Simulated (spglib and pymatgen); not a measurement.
The cell below is in an arbitrary setting: basis, origin, orientation and order of atoms are not standard.

```
LuBPt2
1.0
   -0.98960     4.03461   -11.31567
    5.52363     1.94667    -5.34328
   -2.24991    -5.45911     7.44784
B Lu Pt
3 3 6
Cartesian
  2.87978  -0.02988  -5.23253
  1.46436   1.66297  -9.99980
 -0.59827   1.07745  -4.50373
 -1.29745   0.68964  -7.32816
  2.16355   2.05079  -7.17537
  0.11797  -1.00322  -2.56089
  2.24034  -1.57486  -0.57502
  3.09190  -0.60869  -3.26365
 -0.10344   2.77748  -9.25401
  0.82645  -0.10001  -5.42025
  4.43049   1.32404  -5.09657
 -2.00442  -0.43167  -4.54657
```

### Question
Reduce this cell to its standard setting and name the space group.

### Answer
Hexagonal, point group 622, Pearson symbol hP12; the primitive cell holds 12 atoms. Sites, in one of the equivalent choices of origin:

Space group P6₂22 (No. 180); a = b = 5.2425 Å, c = 7.9278 Å, α = β = 90.00°, γ = 120.00°

| atom | site | symmetry | x | y | z |
|---|---|---|---|---|---|
| Lu | 3d | 222 | 0.5000 | 0.0000 | 0.5000 |
| B | 3c | 222 | 0.5000 | 0.0000 | 0.0000 |
| Pt | 6j | ..2 | 0.3039 | 0.1519 | 0.1667 |

The structure is the DFT-relaxed one (GGA, GGA+U or r2SCAN) of Materials Project entry mp-1095320. Worked out with spglib and pymatgen to 0.01 Å.
